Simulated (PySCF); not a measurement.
Precursor series Sc N(CH3)2-Br. Isolated molecules, 0 K electronic values unless said otherwise. One relaxed conformer stands for each flexible species; it need not be the lowest.

The HOMO–LUMO gap from two functionals at the same geometries (PBE-D3(BJ)/def2-SVP), both in PySCF: PBE-D3(BJ)/def2-TZVP and TPSSh-D3(BJ)/def2-TZVP. 

```
species                                         TPSSh-D3(BJ)/def2-TZVP (eV)
----------------------------------------------  ---------------------------
0 of 3 N(CH3)2 replaced by Br ([Sc(N(CH3)2)3])                         3.57
1 of 3 N(CH3)2 replaced by Br                                          3.70
2 of 3 N(CH3)2 replaced by Br                                          3.65
3 of 3 N(CH3)2 replaced by Br                                          4.20
```

Problem. What does PBE-D3(BJ)/def2-TZVP give for each?

Solution. 
- 0 of 3 N(CH3)2 replaced by Br ([Sc(N(CH3)2)3]): 2.49
- 1 of 3 N(CH3)2 replaced by Br: 2.61
- 2 of 3 N(CH3)2 replaced by Br: 2.56
- 3 of 3 N(CH3)2 replaced by Br: 3.10
Over these rows, drawn at random from the members with no instability flagged (it was tested for open shells, ions and some series alone), PBE minus TPSSh-D3(BJ): mean -1.09 eV, from -1.09 eV to -1.09 eV.
